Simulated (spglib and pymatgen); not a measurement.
## Sc(CuO₂)₂: a form to analyse

Data:

```cif
data_Cu4O8Sc2
_chemical_formula_sum 'Sc2 Cu4 O8'
_space_group_name_H-M_alt 'P 1'
_space_group_IT_number 1
_cell_length_a 6.01572
_cell_length_b 6.01572
_cell_length_c 5.40216
_cell_angle_alpha 115.592
_cell_angle_beta 115.592
_cell_angle_gamma 102.227
loop_
_space_group_symop_operation_xyz
  'x, y, z'
loop_
_atom_site_label
_atom_site_type_symbol
_atom_site_fract_x
_atom_site_fract_y
_atom_site_fract_z
_atom_site_occupancy
Sc1 Sc 0.12612 0.87388 0.25000 1
Sc2 Sc 0.87388 0.12612 0.75000 1
Cu1 Cu 0.50000 0.50000 0.00000 1
Cu2 Cu 0.50000 0.50000 0.50000 1
Cu3 Cu 0.50000 0.00000 0.00000 1
Cu4 Cu 0.00000 0.50000 0.50000 1
O1 O 0.72987 0.87681 0.90550 1
O2 O 0.27013 0.12319 0.09450 1
O3 O 0.12319 0.27013 0.59450 1
O4 O 0.87681 0.72987 0.40550 1
O5 O 0.51990 0.15998 0.78437 1
O6 O 0.48010 0.84002 0.21563 1
O7 O 0.84002 0.48010 0.71563 1
O8 O 0.15998 0.51990 0.28437 1
```

Q: Determine the space group and list the independent atoms.

A: Monoclinic, point group 2/m, Pearson symbol mS28; the primitive cell holds 14 atoms. Sites, in one of the equivalent choices of origin:

Space group C2/c (No. 15); a = 7.5531 Å, b = 9.3652 Å, c = 5.4022 Å, α = γ = 90.00°, β = 133.48°

```tsv
atom	site	symmetry	x	y	z
Sc	4e	2	0.0000	0.1261	0.2500
Cu	4b	-1	0.0000	0.5000	0.0000
Cu	4c	-1	0.2500	0.2500	0.0000
O	8f	1	0.1967	0.0735	0.0945
O	8f	1	0.1601	0.3200	0.2156
```

Structure: Materials Project mp-755805, relaxed with DFT. Analysis: spglib and pymatgen, 0.01 Å.
